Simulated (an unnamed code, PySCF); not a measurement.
The pair A = PH3 (SMILES P) (first 4 atoms), B = C3H4 (SMILES C=C=C); geometry from B3LYP-D3(BJ)/def2-TZVP.
(charge 0, multiplicity 1):
```xyz
11

P      0.1909     0.8246     0.7726
H      0.8438     0.3611    -0.4010
H      1.3609     0.7369     1.5670
H     -0.2635    -0.4667     1.1383
C     -0.8523     1.0130     4.1945
C     -0.1003    -0.0433     4.2895
C      0.6547    -1.0985     4.3698
H     -1.9073     0.9342     3.9588
H     -0.4485     2.0076     4.3439
H      0.7939    -1.6233     5.3079
H      1.1700    -1.4861     3.4983
```

Frozen-core correlation. CBS: X⁻³ extrapolation of the correlation energy, Hartree–Fock from the larger set. MP2 and its Hartree–Fock in aug-cc-pV(T+d)Z are density fitted.

Codes used: unnamed code; PySCF for the dispersion terms.

The monomers are drawn apart, rigid, along the line of their centres of mass. Counterpoise-corrected interaction energies (kcal/mol):

| level | R = 5.053 Å | R = 6.486 Å |
|---|---|---|
| PBE/def2-TZVPPD | -0.2361 | -0.0394 |
| PBE-D3(BJ)/def2-TZVPPD | -0.5861 | -0.1211 |
| wB97M-V/def2-TZVPPD | -0.4648 | -0.1070 |
| MP2/CBS(aug-cc-pV(D+d)Z, aug-cc-pV(T+d)Z) + ΔCCSD(T)/aug-cc-pV(D+d)Z | -0.4759 | -0.1081 |

### Question
R is the distance of the centres of mass. Find the local exponent m of E ∝ R⁻ᵐ between the two points.

### Answer

m = ln(E₁/E₂)/ln(R₂/R₁): PBE/def2-TZVPPD 7.2; PBE-D3(BJ)/def2-TZVPPD 6.3; wB97M-V/def2-TZVPPD 5.9; MP2/CBS(aug-cc-pV(D+d)Z, aug-cc-pV(T+d)Z) + ΔCCSD(T)/aug-cc-pV(D+d)Z 5.9. For scale, two fixed dipoles give m = 3, dipole and quadrupole 4, quadrupoles 5, and dispersion or dipole-induced dipole 6 at long range; at these distances several terms mix, and what is left of overlap and damping shifts m, so it need not match one of them.
